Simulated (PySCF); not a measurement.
Gas-phase reaction: 2 Si(OH)4 → 2 SiH2 + 2 H2O + 3 O2

Method: PySCF energies plus ideal-gas RRHO corrections (1 bar). † marks an energy on the PBE0/def2-TZVP geometry and frequencies; other levels use their own. MP2 and CCSD(T) freeze the core. Open shells (unrestricted): O2 (multiplicity 3); the rest are closed-shell singlets. B3LYP is the form with VWN-RPA correlation. MP2 isn't extrapolated to the basis-set limit; its ΔH°(298 K) is 2543.5 kJ in def2-SVP and 2809.2 kJ in def2-TZVPP. CCSD(T) isn't extrapolated to the basis-set limit; its ΔH°(298 K) is 2412.3 kJ in def2-SVP and 2669.9 kJ in def2-TZVPP. The harmonic model lacks anharmonicity and excited electronic states, which grow with temperature; levels with a mode under 35 cm⁻¹ are left out. Internal rotation in Si(OH)4 is treated as a harmonic vibration of one conformer, which makes the entropy rough.

```tsv
level	ΔE electronic, kJ	ΔH°(298 K), kJ	ΔS°(298 K), J/K	ΔG°(1200 K), kJ
B3LYP/def2-TZVP†	2616	2539	749	1670
CCSD(T)/def2-SVP†	2490	2412	749	1543
CCSD(T)/def2-TZVPP†	2747	2670	749	1801
M06-2X/def2-TZVP†	2827	2750	749	1881
MP2/def2-TZVPP†	2887	2809	749	1940
PBE/def2-SVP	2432	2357	744	1496
PBE/def2-TZVP†	2559	2481	749	1613
PBE0/def2-QZVP†	2688	2610	749	1741
LDA/def2-TZVP†	2883	2805	749	1937
ωB97M-V/def2-TZVP†	2744	2667	749	1798
```
ΔH° is lowest at PBE/def2-SVP and highest at MP2/def2-TZVPP†. No reference value is set beside these.
